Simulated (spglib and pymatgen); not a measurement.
## Y₂CI₂ structure problem

```
Y2CI2
1.0
    3.87819     0.00000     0.00000
   -1.93909     3.35861     0.00000
    0.00000     0.00000    11.06945
Y C I
2 1 2
Cartesian
  0.00000   2.23907   1.30929
  1.93909   1.11954   9.76016
  0.00000   0.00000   0.00000
  0.00000   2.23907   7.60460
  1.93909   1.11954   3.46485
```

### Question
Compute the reciprocal basis b1, b2, b3 (a_i·b_j = 2π δ_ij).

### Answer
rows in 1/Å:
```
1.6201  0.9354  0.0000
0.0000  1.8708  0.0000
0.0000  0.0000  0.5676
```

Zone volume 1.720 Å⁻³.

### Question
How many irreducible k-points remain of a Γ-centred 10×10×3 mesh, with time reversal?

### Answer
36 of 300.

Coordinates from mp-1206803 of the Materials Project (computed, not measured). Worked out with spglib and pymatgen to 0.01 Å.
